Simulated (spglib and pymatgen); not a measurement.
Input:

```
CELL_PARAMETERS angstrom
      5.33467     0.00000     0.00000
     -2.66734     4.61996     0.00000
      0.00000     0.00000     5.01212
ATOMIC_POSITIONS crystal
  Nb 0.00000 0.33418 0.75230
  Nb 0.00000 0.66582 0.24770
  Nb 0.66582 0.66582 0.75230
  Nb 0.33418 0.33418 0.24770
  Nb 0.33418 0.00000 0.75230
  Nb 0.66582 0.00000 0.24770
  N  0.66667 0.33333 0.50000
  N  0.33333 0.66667 0.50000
  N  0.00000 0.00000 0.00000
```

Q: What is the symmetry of this crystal? Give space group, standard cell and sites.

A: Trigonal, point group -3m, Pearson symbol hP9; the primitive cell holds 9 atoms. Sites, in one of the equivalent choices of origin:

Space group P-31m (No. 162); a = 5.335 Å, b = 5.335 Å, c = 5.012 Å, α = 90.00°, β = 90.00°, γ = 120.00°

```
atom  site  symmetry       x       y       z
----  ----  --------  ------  ------  ------
Nb      6k       ..m  0.3342  0.3342  0.2477
N       2d       3.2  0.3333  0.6667  0.5000
N       1a      -3.m  0.0000  0.0000  0.0000
```

Structure: Materials Project mp-1079585, relaxed with DFT. By spglib and pymatgen, symprec 0.01 Å.
